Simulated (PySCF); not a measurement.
Gas-phase reaction: F₂O + 3 H₂O → 2 H₂O₂ + 2 HF

Computed with PySCF (xtb for GFN2) and rigid-rotor harmonic-oscillator thermochemistry at 1 bar. Table values come from the NASA 1993 polynomials. S°(298 K) at PBE0/def2-TZVP differs from the NASA 1993 table for H₂O₂ (-8 J/mol/K); whether the harmonic model or the table's entry is off was not settled. † marks an energy on the PBE0/def2-TZVP geometry and frequencies; other levels use their own. CCSD(T) freezes the core. All species are closed-shell singlets. No R ln 2 is added for the mirror-image form of H₂O₂. CCSD(T) isn't extrapolated to the basis-set limit; its ΔH°(298 K) is -126.6 kJ in def2-SVP and -117.9 kJ in def2-TZVPP. The harmonic model lacks anharmonicity and excited electronic states, which grow with temperature; levels with a mode under 35 cm⁻¹ are left out. Internal rotation in H₂O₂ is treated as a harmonic vibration of one conformer, which makes the entropy rough. The table's entry may be an old estimate for F₂O (not checked at source). Warning, point group unlike the PBE0 one: H₂O₂ (GFN2-xTB).

| level | ΔH°(298 K), kJ | minus table | ΔG°(1200 K), kJ |
|---|---|---|---|
| table | -116.8 | - | -121.7 |
| BLYP/def2-TZVP† | -86.6 | 30.2 | -76.2 |
| CCSD(T)/def2-SVP† | -126.6 | -9.8 | -116.2 |
| CCSD(T)/def2-TZVPP† | -117.9 | -1.1 | -107.5 |
| GFN2-xTB | -80.9 | 35.9 | -77.1 |
| PBE/def2-TZVP† | -88.1 | 28.7 | -77.7 |
| PBE0/def2-SVP† | -115.8 | 1.0 | -105.4 |
| r2SCAN/def2-TZVP† | -92.5 | 24.3 | -82.1 |
